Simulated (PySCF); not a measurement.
Gas-phase reaction: SnH4 + SnF4 = 2 SnF2 + 2 H2

Computed with PySCF (xtb for GFN2) and rigid-rotor harmonic-oscillator thermochemistry at 1 bar. † marks an energy on the PBE0/def2-TZVP geometry and frequencies; other levels use their own. All species are closed-shell singlets. Sn: scalar-relativistic def2 core potential, no spin-orbit coupling. The harmonic model lacks anharmonicity and excited electronic states, which grow with temperature; levels with a mode under 35 cm⁻¹ are left out.

ΔH° and ΔS° at 298 K: GFN2-xTB -464 kJ, 257 J/K; M06-2X/def2-TZVP† -133 kJ, 272 J/K; PBE/def2-TZVP† -167 kJ, 272 J/K; PBE0/def2-SVP† -113 kJ, 272 J/K; ωB97M-V/def2-TZVP† -127 kJ, 272 J/K.

Question: With the heat capacities included, give log10 K (1 bar) at 500, 1000, 1200, 1600, 1800 K from GFN2-xTB, M06-2X/def2-TZVP†, PBE/def2-TZVP†, PBE0/def2-SVP†, ωB97M-V/def2-TZVP†.

Answer: 
```json
[
 {"T (K)": "500", "GFN2-xTB": "61.9", "M06-2X/def2-TZVP†": "28.2", "PBE/def2-TZVP†": "31.8", "PBE0/def2-SVP†": "26.1", "ωB97M-V/def2-TZVP†": "27.5"},
 {"T (K)": "1000", "GFN2-xTB": "37.7", "M06-2X/def2-TZVP†": "21.3", "PBE/def2-TZVP†": "23.1", "PBE0/def2-SVP†": "20.2", "ωB97M-V/def2-TZVP†": "21.0"},
 {"T (K)": "1200", "GFN2-xTB": "33.6", "M06-2X/def2-TZVP†": "20.1", "PBE/def2-TZVP†": "21.6", "PBE0/def2-SVP†": "19.2", "ωB97M-V/def2-TZVP†": "19.8"},
 {"T (K)": "1600", "GFN2-xTB": "28.4", "M06-2X/def2-TZVP†": "18.5", "PBE/def2-TZVP†": "19.6", "PBE0/def2-SVP†": "17.8", "ωB97M-V/def2-TZVP†": "18.3"},
 {"T (K)": "1800", "GFN2-xTB": "26.6", "M06-2X/def2-TZVP†": "17.9", "PBE/def2-TZVP†": "18.9", "PBE0/def2-SVP†": "17.3", "ωB97M-V/def2-TZVP†": "17.7"}
]
```
